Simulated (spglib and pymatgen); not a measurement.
**Al$_{2}$CdCl$_{8}$: a form to analyse**

Al2CdCl8: monoclinic, a = 7.0933 Å, b = 6.7118 Å, c = 12.9792 Å, α = 90.00°, β = 92.58°, γ = 90.00°.

Q: Give the spacings of the planes (013) and (-1 1 3) and the angle between them.

A: d(013) = 3.634 Å, d(-1 1 3) = 3.284 Å, angle between normals 27.6°; both lie in the zone [0 -3 1].

Q: Give the spacings of the planes (3 1 -1) and (-1 3 1) and the angle between them.

A: d(3 1 -1) = 2.212 Å, d(-1 3 1) = 2.110 Å, angle between normals 89.2°; both lie in the zone [2 -1 5].

Q: Give the spacings of the planes (310) and (332) and the angle between them.

A: d(310) = 2.228 Å, d(332) = 1.564 Å, angle between normals 29.9°; both lie in the zone [1 -3 3].

Coordinates from mp-28361 of the Materials Project (computed, not measured). (spglib and pymatgen; tolerance 0.01 Å.)
